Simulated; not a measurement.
An input for the program (KCdCO3F (P-6m2)):

```yaml
crystal:
  lattice:
    - [5.1324, 0.0, 0.0]
    - [-2.5662, 4.4447887824, 0.0]
    - [0.0, 0.0, 4.4324]
  atoms:
    - { symbol: K, position: [0.0, 0.0, 0.0] }
    - { symbol: Cd, position: [0.6666666667, 0.3333333333, 0.5] }
    - { symbol: C, position: [0.3333333333, 0.6666666667, 0.5] }
    - { symbol: O, position: [0.1878970915, 0.3757941831, 0.5] }
    - { symbol: O, position: [0.1878970915, 0.8121029085, 0.5] }
    - { symbol: O, position: [0.6242058169, 0.8121029085, 0.5] }
    - { symbol: F, position: [0.6666666667, 0.3333333333, 0.0] }
kpoints:
  mp_grid: { grid: [6, 6, 6] }
hamiltonian:
  xc: pbe
  pseudopotentials: { kind: paw, paw: { folder: soft_1 } }
scf:
  occupations: { method: fixed }
gw:
  n_empty_bands: 164
  ecut_chi: 150
  qp_bands: [v1, c1]
  qp_kpoints: []
  bse:
    transition_bands: [v8, c3]
    qp_source: scissors
    spin: singlet
    broadening: 0.5
    e_max: 10
    de: 0.1
    n_excitons: 12
    scissors: 2.033
```

```sh
dft run input.yaml --threads 3 --pin off --max-ram 92160MiB --backend cuda --events-out ev --progress --plain --runs-dir out --devices 1 --max-vram 13GiB
```

**Question.** How long will it take on 1 × NVIDIA H100 80GB HBM3 (shared by 6 runs) with 3 threads of AMD EPYC 7R13 (Zen 3), shared host, and how much memory?

It took 51 s; on shared hardware allow 26 s to 1.7 min. Peak host memory was 2.4 GiB. The sizes that set the cost: 1977 plane waves a state, 28 irreducible k points, 193 bands summed, 405 plane waves in the screening, 5184 rows in the electron-hole matrix and 11 SCF cycles.

The kernel grows as the square of the matrix size, and full diagonalisation as its cube.

[Paths, hosts, dates, memory and timing lines, banners, echoed tables and standing remarks are left out of the program output.]

[Logs are printed without paths, hosts, clocks, repeated set-up lines and the standing remarks that a program may print on its own settings, such as how far it seeks lower states.]

[Runs of the session that timed out or met a known fault of the program may be left out.]

[Cells called generated may have been cut or substituted from an entry of the Crystallography Open Database or the Materials Project.]

[Hosts, paths, dates, database ids (printed as entryN), source tags and the programs' standing remarks are cut or masked in the printed files.]
